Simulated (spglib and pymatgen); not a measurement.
# Tm2SnAu2 in P4₂/mnm

Space group P4₂/mnm (No. 136); a = 7.849 Å, b = 7.849 Å, c = 7.475 Å, α = 90.00°, β = 90.00°, γ = 90.00°

```
atom  site  symmetry       x       y       z
----  ----  --------  ------  ------  ------
Tm      4f      m.2m  0.1780  0.1780  0.0000
Tm      4g      m.2m  0.1614  0.1614  0.5000
Sn      4d      -4..  0.0000  0.5000  0.2500
Au      8j       ..m  0.3719  0.3719  0.2674
```

Question: Decompose the zone-centre vibrations into irreducible representations and say which are IR or Raman active.

Answer: Point group 4/mmm, 20 atoms in the primitive cell, 60 modes. Γ = 4A1g + 3A2g + 4B1g + 5B2g + 7Eg + 2A1u + 5A2u + 4B1u + B2u + 9Eu. Acoustic: A2u + Eu. IR active: 4A2u + 8Eu. Raman active: 4A1g + 4B1g + 5B2g + 7Eg. Silent: 3A2g + 2A1u + 4B1u + B2u. (Labels as in phonopy's character tables, standard setting.)

The structure is the DFT-relaxed one (GGA, GGA+U or r2SCAN) of Materials Project entry mp-1188107. Analysis: spglib and pymatgen, 0.01 Å.
